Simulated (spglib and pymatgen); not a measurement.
Simulated powder pattern, Cu Kα, λ = 1.54184 Å (kinematic, ideal powder, no thermal factors, no anomalous dispersion; the 14 strongest lines at most, above 1 %, up to 2θ = 90°):

```tsv
2θ (°)	I/Imax (%)
24.70	100
30.54	41
30.66	38
31.36	27
32.91	25
33.50	27
39.66	50
39.76	46
40.32	34
41.58	32
42.06	34
45.83	14
50.64	23
60.30	12
```

Question: Pick the candidate that matches the pattern.
A) Tm2B6Rh, Pbam (No. 55), a = 9.0866 Å, b = 11.4094 Å, c = 3.6051 Å, α = β = γ = 90.00°
B) Er2B6Rh, Pbam (No. 55), a = 9.1108 Å, b = 11.4372 Å, c = 3.6227 Å, α = β = γ = 90.00°
C) TmBO3, Ama2 (No. 40), a = 8.4707 Å, b = 6.5294 Å, c = 4.2075 Å, α = β = γ = 90.00°
D) Tm5(Ge5Rh2)2, P4/mbm (No. 127), a = b = 12.9030 Å, c = 4.2326 Å, α = β = γ = 90.00°

Answer: A, Tm2B6Rh, Pbam (No. 55), a = 9.0866 Å, b = 11.4094 Å, c = 3.6051 Å, α = β = γ = 90.00°

Other candidates: Tm5(Ge5Rh2)2, DFT-relaxed, Materials Project mp-21810; Er2B6Rh, DFT-relaxed, Materials Project mp-1212905; TmBO3, DFT-relaxed, Materials Project mp-760484.

Structure: Materials Project mp-1208020, relaxed with DFT. Worked out with spglib and pymatgen to 0.01 Å.
